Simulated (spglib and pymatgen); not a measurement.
**CeFeSi2: a form to analyse**

This cell was written in a non-standard basis with a shifted origin.

```xyz
8
Lattice="7.7245 5.2414 1.7050 -6.6515 -4.0714 -5.4063 10.9718 11.3858 6.7797" Properties=species:S:1:pos:R:3 pbc="T T T"
Ce    11.9798    11.9872     5.8665
Ce    -2.3678    -1.3386    -2.5051
Fe     2.6287     3.4839     0.4678
Fe     6.9833     7.1647     2.8936
Si     8.0838     8.7528     1.5236
Si     5.9605     5.3458     2.0222
Si     3.6515     5.3029     1.3392
Si     2.6012     3.0658    -1.8634
```

Question: Determine the space group and list the independent atoms.

Answer: Orthorhombic, point group mmm, Pearson symbol oS16; the primitive cell holds 8 atoms. Sites, in one of the equivalent choices of origin:

Space group Cmcm (No. 63); a = 4.027 Å, b = 16.733 Å, c = 3.999 Å, α = 90.00°, β = 90.00°, γ = 90.00°

```json
[
 {"atom": "Ce", "site": "4c", "symmetry": "m2m", "x": "0.0000", "y": "0.6106", "z": "0.2500"},
 {"atom": "Fe", "site": "4c", "symmetry": "m2m", "x": "0.0000", "y": "0.1753", "z": "0.7500"},
 {"atom": "Si", "site": "4c", "symmetry": "m2m", "x": "0.0000", "y": "0.0401", "z": "0.7500"},
 {"atom": "Si", "site": "4c", "symmetry": "m2m", "x": "0.0000", "y": "0.2502", "z": "0.2500"}
]
```

Structure: Materials Project mp-1025523, relaxed with DFT. Analysis: spglib and pymatgen, 0.01 Å.
